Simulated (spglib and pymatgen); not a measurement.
```
CELL_PARAMETERS angstrom
      4.44266     0.00000     0.00000
      0.00000     7.85192     0.00000
     -0.25874     0.00000    13.73910
ATOMIC_POSITIONS crystal
  K  0.71546 0.95578 0.34383
  K  0.28454 0.04422 0.65617
  K  0.28454 0.45578 0.15617
  K  0.71546 0.54422 0.84383
  Pd 0.00000 0.00000 0.00000
  Pd 0.00000 0.50000 0.50000
  C  0.84195 0.12288 0.11530
  C  0.15805 0.87712 0.88470
  C  0.15805 0.62288 0.38470
  C  0.84195 0.37712 0.61530
  C  0.14951 0.27852 0.44857
  C  0.85049 0.72148 0.55143
  C  0.85049 0.77852 0.05143
  C  0.14951 0.22148 0.94857
  N  0.75364 0.19947 0.18255
  N  0.24636 0.80053 0.81745
  N  0.24636 0.69947 0.31745
  N  0.75364 0.30053 0.68255
  N  0.23477 0.35409 0.92070
  N  0.76523 0.64591 0.07930
  N  0.76523 0.85409 0.57930
  N  0.23477 0.14591 0.42070
```

Question: Give the reciprocal lattice vectors (with 2π) and the volume of the Brillouin zone.

Answer: rows in 1/Å:
```
1.4143  0.0000  0.0266
0.0000  0.8002  0.0000
0.0000  0.0000  0.4573
```

Zone volume 0.5176 Å⁻³.

Question: How many irreducible k-points remain of a Γ-centred 10×6×4 mesh, with time reversal?

Answer: 88 of 240.

Structure: Materials Project mp-11893, relaxed with DFT. Worked out with spglib and pymatgen to 0.01 Å.
